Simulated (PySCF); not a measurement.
PySCF input for AlF, SMILES [F][Al] (connectivity only; charge and spin as stated), neutral, multiplicity 1, TDA-LC-ωPBE/def2-TZVPD. Geometry: PBE0-D3(BJ)/def2-TZVPD.

```python
import numpy as np
from pyscf import gto, scf, dft, tdscf

mol = gto.M(
    atom='''
    Al    0.00000000    0.00000000   -0.68126067
    F     0.00000000    0.00000000    0.98404318
    ''',
    basis='def2-TZVPD',
    charge=0,
    spin=0,
    symmetry=True,
    symmetry_subgroup='C2v',
    max_memory=1600,
    verbose=4,
)
mf = dft.RKS(mol, xc='lc_wpbe').density_fit(auxbasis='def2-universal-jkfit')
mf.grids.level = 3
mf.conv_tol = 1e-9
mf.max_cycle = 100
mf.kernel()
mf.grids = dft.Grids(mol).set(level=1).build(with_non0tab=True)  # coarser grid for the response kernel
td = tdscf.TDA(mf)
td.singlet = True
td.nstates = 10
td.conv_tol = 1e-4
td.positive_eig_threshold = 1e-6
td.kernel(x0=td.get_init_guess(mf, 15))
td.analyze()
tt = tdscf.TDA(mf)
tt.singlet = False
tt.nstates = 4
tt.conv_tol = 1e-4
tt.positive_eig_threshold = 1e-6
tt.kernel(x0=tt.get_init_guess(mf, 9))
tt.analyze(verbose=3)
```

Log of the run:

```
PySCF version 2.14.0

[INPUT] verbose = 4
[INPUT] num. atoms = 2
[INPUT] num. electrons = 22
[INPUT] charge = 0
[INPUT] spin (= nelec alpha-beta = 2S) = 0
[INPUT] symmetry True subgroup C2v
[INPUT] Mole.unit = angstrom
[INPUT] Symbol           X                Y                Z      unit          X                Y                Z       unit  Magmom
[INPUT]  1 Al     0.000000000000   0.000000000000  -0.681260670000 AA    0.000000000000   0.000000000000  -1.287396085738 Bohr   0.0
[INPUT]  2 F      0.000000000000   0.000000000000   0.984043180000 AA    0.000000000000   0.000000000000   1.859572104946 Bohr   0.0

nuclear repulsion = 37.1786408093874
point group symmetry = Coov, use subgroup C2v
symmetry origin: [ 0.00000000e+00  0.00000000e+00 -7.73069786e-09]
symmetry axis x: [1. 0. 0.]
symmetry axis y: [0. 1. 0.]
symmetry axis z: [0. 0. 1.]
num. orbitals of irrep A1 = 37
num. orbitals of irrep A2 = 8
num. orbitals of irrep B1 = 19
num. orbitals of irrep B2 = 19
number of shells = 29
number of NR pGTOs = 124
number of NR cGTOs = 83
basis = def2-TZVPD
ecp = {}


[settings echo left out]
init E= -342.060020319045
HOMO (A1) = -0.309797822814076  LUMO (B2) = -0.00754658749084935  gap/eV = 8.22468
cycle= 1 E= -342.151496537698  delta_E= -0.0915  |g|= 0.69  |ddm|= 0.939
HOMO (A1) = -0.311913901834721  LUMO (B1) = 0.0146018730327402  gap/eV = 8.88495
cycle= 2 E= -342.100290189245  delta_E= 0.0512  |g|= 0.997  |ddm|= 0.733
HOMO (A1) = -0.357942790925826  LUMO (B1) = 0.0156562524794217  gap/eV = 10.16615
cycle= 3 E= -342.237720482376  delta_E= -0.137  |g|= 0.0319  |ddm|= 0.364
HOMO (A1) = -0.353954378104646  LUMO (B1) = 0.0207416179464364  gap/eV = 10.19600
cycle= 4 E= -342.238147136316  delta_E= -0.000427  |g|= 0.00915  |ddm|= 0.0524
HOMO (A1) = -0.353636384590999  LUMO (B2) = 0.0209377318622943  gap/eV = 10.19268
cycle= 5 E= -342.23818479425  delta_E= -3.77e-05  |g|= 0.00358  |ddm|= 0.0161
HOMO (A1) = -0.353517408939346  LUMO (B1) = 0.0208517839805467  gap/eV = 10.18710
cycle= 6 E= -342.238189520281  delta_E= -4.73e-06  |g|= 0.00111  |ddm|= 0.00736
HOMO (A1) = -0.353550745901202  LUMO (B1) = 0.0207725082648977  gap/eV = 10.18585
cycle= 7 E= -342.238188220067  delta_E= 1.3e-06  |g|= 0.000135  |ddm|= 0.00328
HOMO (A1) = -0.35355524502323  LUMO (B2) = 0.0207604311732097  gap/eV = 10.18565
cycle= 8 E= -342.238188236313  delta_E= -1.62e-08  |g|= 3e-05  |ddm|= 0.000769
HOMO (A1) = -0.353553060876472  LUMO (B1) = 0.0207616303838711  gap/eV = 10.18562
cycle= 9 E= -342.238188236827  delta_E= -5.14e-10  |g|= 4.06e-06  |ddm|= 0.000109
HOMO (A1) = -0.353553016416015  LUMO (B2) = 0.0207617459220035  gap/eV = 10.18562
Extra cycle  E= -342.238188236837  delta_E= -1.07e-11  |g|= 1.24e-06  |ddm|= 1.03e-05
converged SCF energy = -342.238188236837
tot grids = 11656
Overwritten attributes  positive_eig_threshold  of <class 'pyscf.tdscf.rks.TDA'>


******** <class 'pyscf.tdscf.rks.TDA'> for <class 'pyscf.df.df_jk.DFSymAdaptedRKS'> ********
nstates = 10 singlet
deg_eia_thresh = 1.000e-03
wfnsym = None
conv_tol = 0.0001
eigh lindep = 1e-12
eigh level_shift = 0
eigh max_cycle = 100


Excitation energies (eV)
[5.62018698 5.62018698 6.92207557 7.50236155 8.30727964 8.30729604
 8.72582889 8.72582889 9.07461717 9.13652782]

** Singlet excitation energies and oscillator strengths **
Excited State   1:   B1      5.62019 eV    220.61 nm  f=0.5581
      11 -> 12        0.70094
Excited State   2:   B2      5.62019 eV    220.61 nm  f=0.5581
      11 -> 13        0.70094
Excited State   3:   A1      6.92208 eV    179.11 nm  f=0.5589
      11 -> 14       -0.24859
      11 -> 15       -0.64823
Excited State   4:   A1      7.50236 eV    165.26 nm  f=0.0058
      11 -> 14        0.65513
      11 -> 15       -0.25590
Excited State   5:   A2      8.30728 eV    149.25 nm  f=0.0000
      11 -> 16        0.69415
      11 -> 28        0.13088
Excited State   6:   A1      8.30730 eV    149.25 nm  f=0.0000
      11 -> 17        0.69415
      11 -> 27        0.13088
Excited State   7:   B1      8.72583 eV    142.09 nm  f=0.0126
      11 -> 18       -0.69202
      11 -> 30       -0.10916
Excited State   8:   B2      8.72583 eV    142.09 nm  f=0.0126
      11 -> 19       -0.69202
      11 -> 31       -0.10916
Excited State   9:   A2      9.07462 eV    136.63 nm  f=0.0000
       9 -> 13        0.48507
      10 -> 12       -0.48507
Excited State  10:   A2      9.13653 eV    135.70 nm  f=0.0000
       9 -> 13        0.48583
      10 -> 12        0.48583

** Transition electric dipole moments (AU) **
state          X           Y           Z        Dip. S.      Osc.
  1         2.0133     -0.0000     -0.0000      4.0534      0.5581
  2         0.0000      2.0133      0.0000      4.0534      0.5581
  3        -0.0000     -0.0000     -1.8154      3.2955      0.5589
  4         0.0000     -0.0000     -0.1773      0.0314      0.0058
  5        -0.0000      0.0000     -0.0000      0.0000      0.0000
  6        -0.0000      0.0000      0.0000      0.0000      0.0000
  7         0.2424     -0.0000      0.0000      0.0588      0.0126
  8        -0.0000      0.2424     -0.0000      0.0588      0.0126
  9         0.0000     -0.0000      0.0000      0.0000      0.0000
 10        -0.0000      0.0000     -0.0000      0.0000      0.0000

** Transition velocity dipole moments (imaginary part, AU) **
state          X           Y           Z        Dip. S.      Osc.
  1         0.2143      0.0000     -0.0000      0.0459      0.1483
  2         0.0000      0.2143      0.0000      0.0459      0.1483
  3        -0.0000      0.0000     -0.4031      0.1625      0.4258
  4        -0.0000      0.0000     -0.0866      0.0075      0.0181
  5        -0.0000      0.0000     -0.0000      0.0000      0.0000
  6        -0.0000      0.0000      0.0000      0.0000      0.0000
  7         0.0897      0.0000      0.0000      0.0080      0.0167
  8        -0.0000      0.0897     -0.0000      0.0080      0.0167
  9         0.0000     -0.0000      0.0000      0.0000      0.0000
 10        -0.0000      0.0000     -0.0000      0.0000      0.0000

** Transition magnetic dipole moments (imaginary part, AU) **
state          X           Y           Z
  1         0.0000      1.0950     -0.0000
  2        -1.0950     -0.0000     -0.0000
  3        -0.0000     -0.0000      0.0000
  4        -0.0000      0.0000     -0.0000
  5         0.0000      0.0000      0.0000
  6         0.0000      0.0000      0.0000
  7        -0.0000     -0.1611      0.0000
  8         0.1611      0.0000      0.0000
  9         0.0000      0.0000     -0.0000
 10         0.0000      0.0000     -0.0000


******** <class 'pyscf.tdscf.rks.TDA'> for <class 'pyscf.df.df_jk.DFSymAdaptedRKS'> ********
nstates = 4 triplet
deg_eia_thresh = 1.000e-03
wfnsym = None
conv_tol = 0.0001
eigh lindep = 1e-12
eigh level_shift = 0
eigh max_cycle = 100


Excitation energies (eV)
[2.90835438 2.90835438 5.26104999 6.90670763]

** Triplet excitation energies and oscillator strengths **
Excited State   1:   B1      2.90835 eV    426.30 nm  f=0.0000
Excited State   2:   B2      2.90835 eV    426.30 nm  f=0.0000
Excited State   3:   A1      5.26105 eV    235.66 nm  f=0.0000
Excited State   4:   A1      6.90671 eV    179.51 nm  f=0.0000
```

The run converged.
